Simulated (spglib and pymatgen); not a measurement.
Ca(DyTe2)2 structure problem

Space group P2/m (No. 10); a = 7.534 Å, b = 4.406 Å, c = 7.718 Å, α = γ = 90.00°, β = 107.94°

| atom | site | symmetry | x | y | z |
|---|---|---|---|---|---|
| Ca | 1g | 2/m | 0.5000 | 0.0000 | 0.5000 |
| Dy | 1a | 2/m | 0.0000 | 0.0000 | 0.0000 |
| Dy | 1e | 2/m | 0.5000 | 0.5000 | 0.0000 |
| Te | 2n | m | 0.2403 | 0.5000 | 0.2446 |
| Te | 2m | m | 0.7450 | 0.0000 | 0.2371 |

### Question
Which reflections appear in the electron diffraction pattern down [110]?

### Answer
one of each Friedel pair, out to 0.57 1/Å (kinematic intensities, thin crystal, no double diffraction; above 0.5 % of the strongest):

```json
[
 {"hkl": "001", "g (1/Å)": "0.136", "d (Å)": "7.343", "I (%)": "15"},
 {"hkl": "1 -1 0", "g (1/Å)": "0.266", "d (Å)": "3.754", "I (%)": "4.9"},
 {"hkl": "002", "g (1/Å)": "0.272", "d (Å)": "3.671", "I (%)": "4.0"},
 {"hkl": "1 -1 -1", "g (1/Å)": "0.279", "d (Å)": "3.585", "I (%)": "4.1"},
 {"hkl": "1 -1 1", "g (1/Å)": "0.318", "d (Å)": "3.143", "I (%)": "100"},
 {"hkl": "1 -1 -2", "g (1/Å)": "0.349", "d (Å)": "2.866", "I (%)": "3.1"},
 {"hkl": "003", "g (1/Å)": "0.409", "d (Å)": "2.448", "I (%)": "1.2"},
 {"hkl": "1 -1 2", "g (1/Å)": "0.411", "d (Å)": "2.436", "I (%)": "7.5"},
 {"hkl": "1 -1 -3", "g (1/Å)": "0.450", "d (Å)": "2.221", "I (%)": "58"},
 {"hkl": "1 -1 3", "g (1/Å)": "0.522", "d (Å)": "1.914", "I (%)": "1.4"},
 {"hkl": "2 -2 -1", "g (1/Å)": "0.528", "d (Å)": "1.893", "I (%)": "3.1"},
 {"hkl": "2 -2 0", "g (1/Å)": "0.533", "d (Å)": "1.877", "I (%)": "1.5"},
 {"hkl": "004", "g (1/Å)": "0.545", "d (Å)": "1.836", "I (%)": "40"},
 {"hkl": "2 -2 -2", "g (1/Å)": "0.558", "d (Å)": "1.792", "I (%)": "39"},
 {"hkl": "1 -1 -4", "g (1/Å)": "0.566", "d (Å)": "1.765", "I (%)": "4.9"},
 {"hkl": "2 -2 1", "g (1/Å)": "0.571", "d (Å)": "1.752", "I (%)": "1.0"}
]
```

Coordinates from mp-1227401 of the Materials Project (computed, not measured). By spglib and pymatgen, symprec 0.01 Å.
